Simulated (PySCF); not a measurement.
**Exercise with solution: refractive index and permittivity of the vapour**

3-hydroxypropanenitrile (C3H5NO), SMILES N#CCCO.

Coordinates come from a PBE0-D3(BJ)/def2-SVP optimisation. The values are those of a single conformer.

ωB97X/def2-TZVP (PySCF) gives a mean static polarisability of 43.1 bohr³ and a dipole moment of 3.60 D. Take an ideal gas at 298.15 K and 1 bar, whether or not the substance is that volatile.

Q: Work out n − 1 in the optical limit and the static ε − 1.

A: 
Polarisability volume α' = 43.1 × 0.148185 = 6.39 Å³. Number density N = p/kT = 2.43e-5 Å⁻³.
Dilute limit of Lorentz–Lorenz: n − 1 = 2π N α' = 0.00097.
Orientation term of Debye: μ²/(3kT) = 8.098 Å³ × μ²(D²) = 104.95 Å³.
ε − 1 = 4π N (α' + μ²/3kT) = 0.034. Orientation of the dipole supplies 94 % of the static response; it can't follow optical fields. Vibrational polarisation and dispersion are left out.
